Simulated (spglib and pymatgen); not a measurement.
Space group Im-3m (No. 229); a = b = c = 8.3013 Å, α = β = γ = 90.00°

```tsv
atom	site	symmetry	x	y	z
Er	8c	.-3m	0.2500	0.2500	0.2500
Ge	12e	4m.m	0.0000	0.0000	0.3209
Rh	12d	-4m.2	0.0000	0.2500	0.5000
Rh	2a	m-3m	0.0000	0.0000	0.0000
```

Problem. List all atoms of the conventional cell.

Solution. 34 atoms, in fractional coordinates:

```json
[
 {"atom": "Er", "x": "0.2500", "y": "0.2500", "z": "0.2500"},
 {"atom": "Er", "x": "0.2500", "y": "0.2500", "z": "0.7500"},
 {"atom": "Er", "x": "0.2500", "y": "0.7500", "z": "0.2500"},
 {"atom": "Er", "x": "0.2500", "y": "0.7500", "z": "0.7500"},
 {"atom": "Er", "x": "0.7500", "y": "0.2500", "z": "0.2500"},
 {"atom": "Er", "x": "0.7500", "y": "0.2500", "z": "0.7500"},
 {"atom": "Er", "x": "0.7500", "y": "0.7500", "z": "0.2500"},
 {"atom": "Er", "x": "0.7500", "y": "0.7500", "z": "0.7500"},
 {"atom": "Ge", "x": "0.0000", "y": "0.0000", "z": "0.3209"},
 {"atom": "Ge", "x": "0.0000", "y": "0.0000", "z": "0.6791"},
 {"atom": "Ge", "x": "0.0000", "y": "0.3209", "z": "0.0000"},
 {"atom": "Ge", "x": "0.0000", "y": "0.6791", "z": "0.0000"},
 {"atom": "Ge", "x": "0.1791", "y": "0.5000", "z": "0.5000"},
 {"atom": "Ge", "x": "0.3209", "y": "0.0000", "z": "0.0000"},
 {"atom": "Ge", "x": "0.5000", "y": "0.1791", "z": "0.5000"},
 {"atom": "Ge", "x": "0.5000", "y": "0.5000", "z": "0.1791"},
 {"atom": "Ge", "x": "0.5000", "y": "0.5000", "z": "0.8209"},
 {"atom": "Ge", "x": "0.5000", "y": "0.8209", "z": "0.5000"},
 {"atom": "Ge", "x": "0.6791", "y": "0.0000", "z": "0.0000"},
 {"atom": "Ge", "x": "0.8209", "y": "0.5000", "z": "0.5000"},
 {"atom": "Rh", "x": "0.0000", "y": "0.2500", "z": "0.5000"},
 {"atom": "Rh", "x": "0.0000", "y": "0.5000", "z": "0.2500"},
 {"atom": "Rh", "x": "0.0000", "y": "0.5000", "z": "0.7500"},
 {"atom": "Rh", "x": "0.0000", "y": "0.7500", "z": "0.5000"},
 {"atom": "Rh", "x": "0.2500", "y": "0.0000", "z": "0.5000"},
 {"atom": "Rh", "x": "0.2500", "y": "0.5000", "z": "0.0000"},
 {"atom": "Rh", "x": "0.5000", "y": "0.0000", "z": "0.2500"},
 {"atom": "Rh", "x": "0.5000", "y": "0.0000", "z": "0.7500"},
 {"atom": "Rh", "x": "0.5000", "y": "0.2500", "z": "0.0000"},
 {"atom": "Rh", "x": "0.5000", "y": "0.7500", "z": "0.0000"},
 {"atom": "Rh", "x": "0.7500", "y": "0.0000", "z": "0.5000"},
 {"atom": "Rh", "x": "0.7500", "y": "0.5000", "z": "0.0000"},
 {"atom": "Rh", "x": "0.0000", "y": "0.0000", "z": "0.0000"},
 {"atom": "Rh", "x": "0.5000", "y": "0.5000", "z": "0.5000"}
]
```

The structure is the DFT-relaxed one (GGA, GGA+U or r2SCAN) of Materials Project entry mp-1106353. By spglib and pymatgen, symprec 0.01 Å.
